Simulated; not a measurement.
# 2H-YI2 bilayer (2H stacking) in a perpendicular field, part 2 of 3

What dipole does a perpendicular field induce in the 2H-YI2 bilayer (2H stacking)? A positive field points along +c.

Plane-wave DFT, PBE-D3(BJ), built-in PAW (the session's first sound run).

So far. Step 2 (Relaxing the slab): The lattice constant a goes from 4.233 to 4.036 Å.

## 3. Atoms held, field 0

A sawtooth potential applies the field, turning back in the middle of the vacuum. With the dipole correction the typed value is the field outside the slab. The induced dipole is small, so the SCF threshold is tight.

The cell differs from the one that the last finished run ended in (c 54.355 → 29.527 Å).

Input file input.yaml:

```yaml
crystal:
  lattice:
    - [4.0364671447, 0.0, 0.0]
    - [-2.0182335723, 3.4956830888, 0.0]
    - [0.0, 0.0, 29.5265838873]
  atoms:
    - { symbol: I, position: [0.3333333333, 0.6666666667, 0.3048100666], spin: 0.01 }
    - { symbol: "Y", position: [0.0, 0.0, 0.3734808369], spin: 0.38 }
    - { symbol: I, position: [0.3333333333, 0.6666666667, 0.4419681153], spin: 0.01 }
    - { symbol: I, position: [0.0, 0.0, 0.5580318847], spin: 0.01 }
    - { symbol: "Y", position: [0.3333333333, 0.6666666667, 0.6265191631], spin: 0.38 }
    - { symbol: I, position: [0.0, 0.0, 0.6951899334], spin: 0.01 }
magnetization:
  spin_polarized: true
kpoints:
  mp_grid: { grid: [12, 12, 1] }
  band_path:
    path: [[0, 0, 0], [0.5, 0, 0], [0.33333333, 0.33333333, 0], [0, 0, 0]]
    npoints: 16
hamiltonian:
  xc: pbe
  dispersion: d3bj
scf:
  occupations: { method: fermi_dirac, width: 0.05 }
  convergence: { dr2_threshold: 1.0e-10 }
efield:
  axis: 3
  dipole_correction: true
  ramp_position: 0.97
  ramp_width: 0.06
  amplitude: 0
output:
  dos: { projected: true, e_range: [-6, 5] }
  bader: true
  write_potential: true
  write_density: true
  volumetric_format: npy
  elf: true
```

Launch:

```bash
$ dft run input.yaml --threads 4 --pin off --max-ram 12288MiB --backend cpu --events-out ev --progress --plain --runs-dir out
```

Numbers of over 12 decimals in the logs are rounded to 6 here.

The log of the run:

```text
[...]
Crystal: 6 atoms, lattice volume = 416.626 Å³
Basis set: ecut = 420 eV, 8115 PW (Γ)
Bands: 55, of which v1, the nominal top of the filled ones, is band 45 counted from 1 (44 counted from 0)
Symmetry: 6 space group operations
k-points: 19 of 144 (time reversal used)
[...]
Starting moments: Σ|m| = 0.8 μB on 6 of 6 sites
[...]
SCF iter   1: F=—  HF=-37758.221114 eV  |F-HF|=—  |Δ(HF+E_count)|=         —  Δρ=5.98e-3 (↑5.67e-3 ↓5.98e-3)  dr2=2.06e0  dr2_m=1.06e-2  M=0.423 μB ∫|m|=0.446 μB  β_m=0.64  ethr=2.19e-3  p=0.000 e·Å  D=4.43e-14 V/Å  ΔV_dip=-0.00 eV  dr2_dipole=2.19e-10  V_vac-E_F(+/−)=4.70/4.70 eV  ⟨swp⟩=1.1  Hψ=12528  notcnv=0
[...]
efield: sawtooth ramp at fractional position 0.9700 (set: `efield.ramp_position`, or a place that a band, a saddle search or an elastic batch's reference lends), width 0.0600; the density the first Hamiltonian is built on has a dipole p = 0.000 e·Å; the dipole correction subtracts the counter field D = 4.43e-14 V/Å, which shifts the + side's vacuum level by -0.00 eV against the − side's; the planar-averaged density in the ramp window peaks in size at 9.2e-7 e/Å³
[...]
SCF iter   2: F=—  HF=-37758.155454 eV  |F-HF|=—  |Δ(HF+E_count)|=   6.57e-2  Δρ=3.52e-3 (↑3.52e-3 ↓3.47e-3)  dr2=5.89e-1  dr2_m=1.70e-3  M=0.543 μB ∫|m|=0.556 μB  β_m=0.46  ethr=2.19e-3  p=-0.000 e·Å  D=-2.89e-7 V/Å  ΔV_dip=0.00 eV  dr2_dipole=5.08e-10  V_vac-E_F(+/−)=4.18/4.18 eV  ⟨swp⟩=3.0  Hψ=2773  notcnv=0
density mixer auto → msr1: a metal under ldos (density of states about μ 0.65 of a free-electron gas's, 84 screened modes)
SCF iter   3: F=—  HF=-37758.324073 eV  |F-HF|=—  |Δ(HF+E_count)|=   1.69e-1  Δρ=1.65e-3 (↑1.58e-3 ↓1.65e-3)  dr2=1.93e-2  dr2_m=4.87e-3  M=0.856 μB ∫|m|=0.865 μB  β_m=0.63  ethr=6.54e-4  p=0.000 e·Å  D=1.11e-6 V/Å  ΔV_dip=-0.00 eV  dr2_dipole=4.26e-10  V_vac-E_F(+/−)=3.63/3.63 eV  ⟨swp⟩=4.2  Hψ=3412  notcnv=0  defer=3
[...]
SCF iter  13: F=-37758.468808 eV  HF=-37758.468808 eV  |F-HF|=1.02e-10  |Δ(HF+E_count)|=  9.97e-10  Δρ=1.17e-7 (↑1.17e-7 ↓9.21e-8)  dr2=6.87e-11  dr2_m=3.44e-11  M=1.923 μB ∫|m|=1.987 μB  ethr=1.00e-12  p=0.000 e·Å  D=2.21e-7 V/Å  ΔV_dip=-0.00 eV  dr2_dipole=2.20e-12  V_vac-E_F(+/−)=3.62/3.62 eV  ⟨swp⟩=9.2  Hψ=8860  notcnv=0
SCF 1 converged in 13 iterations: F = -37758.468808 eV  dr2 = 6.87e-11
[...]
NSCF: frozen V_eff on 49 k-points
efield: sawtooth ramp at fractional position 0.9700 (kept from the solve that this one continues, or follows in the run), width 0.0600; the density the first Hamiltonian is built on has a dipole p = 0.000 e·Å; the dipole correction subtracts the counter field D = 2.21e-7 V/Å, which shifts the + side's vacuum level by -0.00 eV against the − side's; the planar-averaged density in the ramp window peaks in size at 9.4e-7 e/Å³
SCF converged after 13 iterations
Magnetization: 1.9234 μB (45.9617 up, 44.0383 down)
Absolute magnetization: 1.9894 μB (∫|ρ↑−ρ↓|, with the PAW one-centre terms)
[...]
Per-site moments (μB) at R_I (Å): [(0.013302, 1.274234), (0.382118, 1.272768), (0.013350, 1.272768), (0.013350, 1.272768), (0.382118, 1.272768), (0.013302, 1.274234)]
Free energy (F): -37758.468808 eV
[...]
Internal energy: -37758.459953 eV  (E = F + TS)
E sigma→0 (E₀):  -37758.464380 eV
Entropy (-TS):   -0.008855 eV (-1.476 meV/atom)
Fermi energy:    2.862775 eV
Dipole field:    D = -0.000001 V/Å  (p = -0.000003 e·Å, saw-weighted, corrected)
Work function:   Φ+ = 3.6224 eV   Φ− = 3.6224 eV
Levels:          The Fermi level and band energies are counted from a zero that moves with the ramp; work functions are not
[...]
--- Band table (eV; the first three rows and the last of 38) ---
  k-point 0 ↑: bands = [... 41 lower, 0.0761, 0.1329, 0.1329, 2.6452, 2.9280, 4.1391, 4.1391, 4.2063, ... 6 higher]
  k-point 1 ↑: bands = [... 41 lower, -0.0605, -0.0024, 0.0570, 2.6475, 2.8427, 4.0838, 4.1128, 4.1734, ... 6 higher]
  k-point 2 ↑: bands = [... 41 lower, -0.1988, -0.1782, -0.1324, 2.5796, 2.5913, 3.9436, 4.1486, 4.3030, ... 6 higher]
  k-point 18 ↓: bands = [... 41 lower, -1.4270, -0.7342, -0.7342, 3.8873, 3.9733, 4.9627, 5.2801, 5.2801, ... 6 higher]
--- Bader charges: 6 sites ---
  site symbol  charge [e]  shift [e]    m [muB]
     0      I     -0.7171     0.0000     0.1527
     1      Y      1.4353     0.0000     0.6537
     2      I     -0.7182     0.0000     0.1553
     3      I     -0.7182     0.0000     0.1553
     4      Y      1.4353     0.0000     0.6537
     5      I     -0.7171     0.0000     0.1527
  estimated error of the sums over rays = 2.7e-4 e
```

Run time: 40 s. Hardware: 4 threads of AMD EPYC 9R14 (Zen 4), shared host; peak memory 1.6 GiB.

This step gave:

```
energy at zero smearing   : -37758.4644 eV
work function, upper face : 3.622 eV
dipole along the normal   : -2.67e-6 e·Å
```

Running mean over a fixed 2.5 Å (it still follows the layers) of the planar mean; the ramp of the sawtooth is left out. The electron's electrostatic potential energy less the Fermi level by z:

```
z (Å)  electron's electrostatic potential energy less the Fermi level (eV)
    4                                                                 3.62
    5                                                                 3.62
    6                                                                 3.58
    7                                                                 2.81
    8                                                                0.242
    9                                                                -2.49
   10                                                                -5.66
   11                                                                -6.58
   12                                                                -5.84
   13                                                                -2.68
   14                                                               -0.125
   15                                                                0.540
   16                                                                -1.37
   17                                                                -4.20
   18                                                                -6.68
   19                                                                -6.65
   20                                                                -4.16
   21                                                                -1.30
   22                                                                 1.48
   23                                                                 3.42
   24                                                                 3.61
   25                                                                 3.62
   26                                                                 3.62
```

The density of states has structure finer than the step of the table below, so its rows give means over 0.2 eV, whole bins alone (the curve runs from -6 to 1.58 eV). Peaks (eV: height): total -5.23: 13.3, -5.01: 10.1, -4.81: 12.6, -4.65: 12.1, -4.57: 11.2, -3.63: 18.6, -3.57: 23.0; up -5.39: 5.53, -5.23: 8.47, -4.81: 11.2, -4.65: 9.50, -4.57: 8.25, -3.63: 15.0, 1.25: 5.67; down -5.26: 6.50, -5.01: 8.47, -4.70: 8.83, -4.54: 8.25, -3.71: 5.65, -3.57: 14.3, 0.56: 6.06.

The density of states by energy, zero at the Fermi level; means over each step; values in states/eV a cell:

```
energy (eV)    total     up     down
       -5.8     2.09   1.54    0.550
       -5.6     4.57   2.71     1.86
       -5.4     7.65   4.34     3.31
       -5.2     10.7   5.56     5.16
       -5.0     6.45   2.00     4.45
       -4.8     7.18   4.38     2.80
       -4.6     9.78   5.27     4.51
       -4.4     5.77   2.39     3.38
       -4.2     6.75   3.38     3.37
       -4.0     6.48   3.25     3.23
       -3.8     9.14   4.68     4.47
       -3.6     15.3   8.23     7.02
       -3.4     12.8   6.22     6.54
       -3.2     9.54   4.61     4.93
       -3.0     5.08   1.96     3.13
       -2.8     1.40  0.551    0.844
       -2.6  0.00637      0  0.00637
       -2.4        0      0        0
       -2.2        0      0        0
       -2.0        0      0        0
       -1.8        0      0        0
       -1.6        0      0        0
       -1.4        0      0        0
       -1.2        0      0        0
       -1.0    0.181  0.181        0
       -0.8     1.80   1.80        0
       -0.6     3.22   3.22        0
       -0.4     2.82   2.82        0
       -0.2     1.48   1.48        0
        0.0    0.668  0.308    0.360
        0.2     2.01      0     2.01
        0.4     3.36      0     3.36
        0.6     3.15      0     3.15
        0.8    0.744      0    0.744
        1.0    0.838  0.551    0.287
        1.2     2.27   2.26  0.00131
        1.4     2.58   2.58        0
```

Projected DOS per atom over height of the atomic layer and energy from the Fermi level. Layers: I Y I I Y I from below.

Values in states/eV, 22 rows by 6 columns, each cell a mean:
```
0.13 1.02 0.12 0.12 1.02 0.13
0.05 0.43 0.05 0.05 0.43 0.05
0.04 0.79 0.04 0.04 0.79 0.04
0.06 1.38 0.06 0.06 1.38 0.06
0.02 0.38 0.03 0.03 0.38 0.02
0.08 1.05 0.07 0.07 1.05 0.08
0.07 1.10 0.07 0.07 1.10 0.07
0.01 0.11 0.01 0.01 0.11 0.01
0.00 0.00 0.00 0.00 0.00 0.00
0.00 0.00 0.00 0.00 0.00 0.00
0.00 0.00 0.00 0.00 0.00 0.00
0.00 0.00 0.00 0.00 0.00 0.00
0.24 0.06 0.19 0.19 0.06 0.24
1.61 0.37 1.51 1.51 0.37 1.61
2.93 0.62 3.26 3.26 0.62 2.93
2.18 0.59 2.16 2.16 0.59 2.18
1.60 0.37 1.27 1.27 0.37 1.60
1.66 0.48 1.35 1.35 0.48 1.66
1.66 0.55 1.30 1.30 0.55 1.66
1.99 0.79 1.91 1.91 0.79 1.99
0.90 0.64 1.57 1.57 0.64 0.90
0.23 0.19 0.45 0.45 0.19 0.23
```
Columns: height of the atomic layer (Å) from 9 to 20.5 (not evenly spaced); rows upwards: energy from the Fermi level (eV) from -5.96 to 1.51.

Projected DOS per atom, spin up over height of the atomic layer and energy from the Fermi level. Layers: I Y I I Y I from below.

Ten even steps from '0' (0.00 states/eV) to '9' (1.55 states/eV), each cell a mean:
```
060060
020020
000000
000000
000000
060060
070070
000000
000000
000000
000000
000000
000000
414414
919919
727727
514415
514415
514415
525525
325523
102201
```
Columns: height of the atomic layer (Å) from 9 to 20.5 (not evenly spaced); rows upwards: energy from the Fermi level (eV) from -5.96 to 1.51.

Projected DOS per atom, spin down over height of the atomic layer and energy from the Fermi level. Layers: I Y I I Y I from below.

Ten even steps from '_' (0.00 states/eV) to '@' (1.70 states/eV), each cell a mean:
```
____________
____________
__==____==__
__%%____%%__
__..____..__
____________
____________
____________
____________
____________
____________
____________
____________
++..====..++
%%..@@@@..%%
**..++++..**
==..----..==
++..====..++
==..----..==
**::****::**
::..====..::
____________
```
Columns: height of the atomic layer (Å) from 9 to 20.5 (not evenly spaced); rows upwards: energy from the Fermi level (eV) from -5.96 to 1.51.

Deep bands are left out, so band numbers here count from the lowest band kept and differ from the log's. The electronic bands at the labelled points (eV, zero at the Fermi level; # counts the bands kept):

```
  point  up #13  up #14  up #15  up #16  down #13  down #14  down #15  down #16
      Γ   -0.22    0.07    1.28    1.28      0.51      0.69      1.84      1.84
halfway   -0.58   -0.49    1.21    1.46      0.33      0.43      1.69      1.90
      M   -0.96   -0.83    1.98    2.07      0.00      0.14      2.23      2.40
halfway   -0.54   -0.42    2.08    2.08      0.47      0.59      2.35      2.64
      K   -0.09    0.01    1.73    1.73      1.02      1.11      2.10      2.42
halfway   -0.52   -0.46    1.06    1.34      0.44      0.52      1.51      1.79
      Γ   -0.22    0.07    1.28    1.28      0.51      0.69      1.84      1.84
```

Spin density in the ca plane at fractional y = 0.667, with atoms of I and Y within 0.2 Å of it.

Ten even steps from '0' (-0.43 × 1e-2 e/Å³) to '9' (7.80 × 1e-2 e/Å³), each cell a mean:
```
00000000000000000000011367421000000000000012
00000000000000000000012478521000000000000012
00000000000000000000011367421000000000000012
00000000000000000000001345311000000000000012
00000000000000000000001123210000000000001111
00000000000000000000000011100000000000011223
00000000000000001000000000000000010000011259
00000000000000001000000000000000010000011359
00000000000000000000000011100000000000011233
00000000000000000000000122210000000000001111
00000000000000000000001244311000000000000011
```
Columns run along c (16.0 Å, from fractional 0.07 to 0.61 of the cell), rows up along a (4.0 Å). Atoms in or near the plane, at fractional coordinates: I at (0.30, 0.33), I at (0.44, 0.33).

Valence density in the ca plane at fractional y = 0.667, with atoms of I and Y within 0.2 Å of it. It is the smooth field of the valence electrons, not physical close to the nuclei.

Values in units of 1e0 e/Å³, 6 rows by 16 columns, each cell a mean:
```
0.0 0.0 0.0 0.0 0.0 0.0 0.1 0.1 0.1 0.2 0.1 0.1 0.0 0.1 0.3 0.2
0.0 0.0 0.0 0.0 0.0 0.0 0.1 0.1 0.1 0.2 0.1 0.1 0.0 0.1 0.3 0.2
0.0 0.0 0.0 0.0 0.0 0.1 0.6 0.9 0.2 0.1 0.6 0.9 0.1 0.0 0.1 0.2
0.0 0.0 0.0 0.0 0.0 0.1 4.5 7.8 0.3 0.2 3.7 8.5 0.3 0.0 0.1 0.5
0.0 0.0 0.0 0.0 0.0 0.1 3.0 5.2 0.3 0.2 2.5 5.7 0.3 0.0 0.1 0.4
0.0 0.0 0.0 0.0 0.0 0.0 0.3 0.5 0.2 0.1 0.4 0.5 0.1 0.1 0.2 0.2
```
Columns run along c (16.0 Å, from fractional 0.07 to 0.61 of the cell), rows up along a (4.0 Å). Atoms in or near the plane, at fractional coordinates: I at (0.30, 0.33), I at (0.44, 0.33).

Electrostatic potential energy in the ca plane at fractional y = 0.667, with atoms of I and Y within 0.2 Å of it. With pseudopotentials it is smooth inside the atoms' cores, unlike the true potential.

Ten even steps from '0' (-18 eV) to '9' (6 eV), each cell a mean:
```
99999999999999999999887655678899999999866788
99999999999999999999987655678999999998765688
99999999999999999999887655678899999998766788
99999999999999999877788776778777899999887887
99999999999999998521257888876312479999998875
99999999999999996113105888862032058999999862
99999999999999984069803788850598127999999750
99999999999999984079803789850599127999999750
99999999999999996125205888861143048999999861
99999999999999998510147888875201379999998875
99999999999999999876778777788767899999888887
```
Columns run along c (16.0 Å, from fractional 0.07 to 0.61 of the cell; values clipped at the 3rd and 97th percentile), rows up along a (4.0 Å). Atoms in or near the plane, at fractional coordinates: I at (0.30, 0.33), I at (0.44, 0.33).

The work function of the upper face is 3.62 eV.

## 4. Single point, field 0.05 V/Å

Edit input.yaml of step 3 so:

```diff
@@ -30,6 +30,4 @@
   ramp_width: 0.06
-  amplitude: 0
+  amplitude: 0.05
 output:
-  dos: { projected: true, e_range: [-6, 5] }
-  bader: true
   write_potential: true
@@ -37,2 +35 @@
   volumetric_format: npy
-  elf: true
```

The log of the run:

```text
[...]
Crystal: 6 atoms, lattice volume = 416.626 Å³
Basis set: ecut = 420 eV, 8115 PW (Γ)
Bands: 55, of which v1, the nominal top of the filled ones, is band 45 counted from 1 (44 counted from 0)
Symmetry: 6 space group operations
k-points: 19 of 144 (time reversal used)
[...]
Starting moments: Σ|m| = 0.8 μB on 6 of 6 sites
[...]
k-point 1 ↑: bands = [... 41 lower, -0.0592, -0.0038, 0.0586, 2.6470, 2.8430, 4.0817, 4.1148, 4.1727, ... 6 higher]
  k-point 2 ↑: bands = [... 41 lower, -0.2049, -0.1735, -0.1310, 2.5759, 2.5950, 3.9430, 4.1489, 4.3023, ... 6 higher]
  k-point 18 ↓: bands = [... 41 lower, -1.4258, -0.7438, -0.7246, 3.8866, 3.9736, 4.9624, 5.2733, 5.2866, ... 6 higher]
[key lines of the parts left out:]
SCF converged after 14 iterations
Magnetization: 1.9230 μB (45.9615 up, 44.0385 down)
Free energy (F): -37758.470108 eV
Fermi energy:    2.862601 eV
Dipole field:    D = 0.022593 V/Å  (p = 0.052019 e·Å, saw-weighted, corrected)
```

The job ended after 34 s (4 threads; peak memory 1.6 GiB; 2.2 min of CPU time).

The dipole is 0.0520 e·Å.

## 5. Atoms held, field -0.05 V/Å

Edit input.yaml of step 4 so:

```diff
@@ -30,3 +30,3 @@
   ramp_width: 0.06
-  amplitude: 0.05
+  amplitude: -0.05
 output:
```

The log of the run:

```text
[...]
Crystal: 6 atoms, lattice volume = 416.626 Å³
Basis set: ecut = 420 eV, 8115 PW (Γ)
Bands: 55, of which v1, the nominal top of the filled ones, is band 45 counted from 1 (44 counted from 0)
Symmetry: 6 space group operations
k-points: 19 of 144 (time reversal used)
[...]
Starting moments: Σ|m| = 0.8 μB on 6 of 6 sites
[...]
k-point 1 ↑: bands = [... 41 lower, -0.0592, -0.0038, 0.0586, 2.6470, 2.8430, 4.0817, 4.1148, 4.1727, ... 6 higher]
  k-point 2 ↑: bands = [... 41 lower, -0.2049, -0.1735, -0.1310, 2.5759, 2.5950, 3.9430, 4.1489, 4.3023, ... 6 higher]
  k-point 18 ↓: bands = [... 41 lower, -1.4258, -0.7438, -0.7246, 3.8866, 3.9736, 4.9624, 5.2733, 5.2866, ... 6 higher]
[key lines of the parts left out:]
SCF converged after 14 iterations
Magnetization: 1.9230 μB (45.9615 up, 44.0385 down)
Free energy (F): -37758.470108 eV
Fermi energy:    2.862601 eV
Dipole field:    D = -0.022594 V/Å  (p = -0.052020 e·Å, saw-weighted, corrected)
```

Wall time 34 s (4 threads); peak memory 1.6 GiB; 2.2 min of CPU time.

The dipole is -0.0520 e·Å.

## 6. Single point, field 0.1 V/Å

Edit input.yaml of step 5 so:

```diff
@@ -28,5 +28,5 @@
   dipole_correction: true
-  ramp_position: 0.97
-  ramp_width: 0.06
-  amplitude: -0.05
+  ramp_position: 0.9692
+  ramp_width: 0.0616
+  amplitude: 0.1
 output:
```

The log of the run:

```text
[...]
Crystal: 6 atoms, lattice volume = 416.626 Å³
Basis set: ecut = 420 eV, 8115 PW (Γ)
Bands: 55, of which v1, the nominal top of the filled ones, is band 45 counted from 1 (44 counted from 0)
Symmetry: 6 space group operations
k-points: 19 of 144 (time reversal used)
[...]
Starting moments: Σ|m| = 0.8 μB on 6 of 6 sites
[...]
k-point 1 ↑: bands = [... 41 lower, -0.0555, -0.0075, 0.0630, 2.6457, 2.8439, 4.0763, 4.1195, 4.1707, ... 6 higher]
  k-point 2 ↑: bands = [... 41 lower, -0.2167, -0.1664, -0.1268, 2.5692, 2.6013, 3.9411, 4.1497, 4.3005, ... 6 higher]
  k-point 18 ↓: bands = [... 41 lower, -1.4241, -0.7534, -0.7151, 3.8843, 3.9746, 4.9614, 5.2661, 5.2926, ... 6 higher]
[key lines of the parts left out:]
SCF converged after 14 iterations
Magnetization: 1.9219 μB (45.9609 up, 44.0391 down)
Free energy (F): -37758.474009 eV
Fermi energy:    2.862074 eV
Dipole field:    D = 0.045189 V/Å  (p = 0.104044 e·Å, saw-weighted, corrected)
```

Wall time 33 s (4 threads); peak memory 1.6 GiB; 2.1 min of CPU time.

The dipole is 0.104 e·Å.

## 7. Atoms held, field 0.2 V/Å

Edit input.yaml of step 6 so:

```diff
@@ -30,3 +30,3 @@
   ramp_width: 0.0616
-  amplitude: 0.1
+  amplitude: 0.2
 output:
```

The log of the run:

```text
[...]
Crystal: 6 atoms, lattice volume = 416.626 Å³
Basis set: ecut = 420 eV, 8115 PW (Γ)
Bands: 55, of which v1, the nominal top of the filled ones, is band 45 counted from 1 (44 counted from 0)
Symmetry: 6 space group operations
k-points: 19 of 144 (time reversal used)
[...]
Starting moments: Σ|m| = 0.8 μB on 6 of 6 sites
[...]
k-point 1 ↑: bands = [... 41 lower, -0.0436, -0.0188, 0.0769, 2.6404, 2.8475, 4.0616, 4.1313, 4.1636, ... 6 higher]
  k-point 2 ↑: bands = [... 41 lower, -0.2433, -0.1580, -0.1102, 2.5547, 2.6147, 3.9337, 4.1526, 4.2940, ... 6 higher]
  k-point 18 ↓: bands = [... 41 lower, -1.4202, -0.7724, -0.6965, 3.8762, 3.9779, 4.9576, 5.2511, 5.3031, ... 6 higher]
[key lines of the parts left out:]
SCF converged after 15 iterations
Magnetization: 1.9174 μB (45.9587 up, 44.0413 down)
Free energy (F): -37758.489620 eV
Fermi energy:    2.859998 eV
Dipole field:    D = 0.090424 V/Å  (p = 0.208195 e·Å, saw-weighted, corrected)
```

Elapsed: 36 s, on 4 threads; peak memory 1.6 GiB; 2.3 min of CPU time.

The dipole is 0.208 e·Å.

(Part 2 of 3 ends here.)

[Logs are printed without paths, hosts, clocks, repeated set-up lines and the standing remarks that a program may print on its own settings, such as how far it seeks lower states.]

[Hosts, paths, dates, database ids (printed as entryN), source tags and the programs' standing remarks are cut or masked in the printed files.]

[Maps of the electrostatic potential energy from the program leave out the sawtooth potential of an applied field or a dipole correction, so their vacuum need not be flat; planar profiles and work functions include it.]

[The density of states shown here was stored with 400 of the rows of the run's finer table, so its peaks can read low, often by over a quarter, or be missed, and its means over a window can be off by a tenth or more.]
